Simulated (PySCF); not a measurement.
Gas-phase reaction: 4 SiH₄ + 5 C + C₃H₈ → 4 vinylsilane

Computed with PySCF and rigid-rotor harmonic-oscillator thermochemistry at 1 bar. † marks an energy on the PBE0/def2-TZVP geometry and frequencies; other levels use their own. MP2 and CCSD(T) freeze the core. Open shells (unrestricted): C (multiplicity 3, electronic degeneracy 9); the rest are closed-shell singlets. Spin-orbit splitting is ignored; it lowers the true energy and changes the entropy of C. MP2 isn't extrapolated to the basis-set limit; its ΔH°(298 K) is -3181.5 kJ in def2-SVP and -3259.7 kJ in def2-TZVPP. CCSD(T) isn't extrapolated to the basis-set limit; its ΔH°(298 K) is -3057.1 kJ in def2-SVP and -3108.0 kJ in def2-TZVPP. The harmonic model lacks anharmonicity and excited electronic states, which grow with temperature; levels with a mode under 35 cm⁻¹ are left out. Internal rotation in C₃H₈, vinylsilane is treated as a harmonic vibration of one conformer, which makes the entropy rough.

```
level               ΔE electronic, kJ  ΔH°(298 K), kJ  ΔS°(298 K), J/K  ΔG°(600 K), kJ
------------------  -----------------  --------------  ---------------  --------------
CCSD(T)/def2-SVP†               -3135           -3057             -732           -2615
HF/def2-TZVP†                   -2345           -2267             -732           -1825
M06-2X/def2-TZVP†               -3315           -3237             -732           -2795
MP2/def2-SVP†                   -3259           -3182             -732           -2739
PBE/def2-SVP                    -3507           -3433             -728           -2994
PBE/def2-TZVP†                  -3471           -3394             -732           -2951
PBE0/def2-QZVP†                 -3370           -3292             -732           -2850
PBE0/def2-SVP†                  -3399           -3322             -732           -2879
LDA/def2-TZVP†                  -3892           -3814             -732           -3372
ωB97X-V/def2-TZVP†              -3282           -3204             -732           -2762
```
ΔH° is lowest at LDA/def2-TZVP† and highest at HF/def2-TZVP†. No reference value is set beside these.
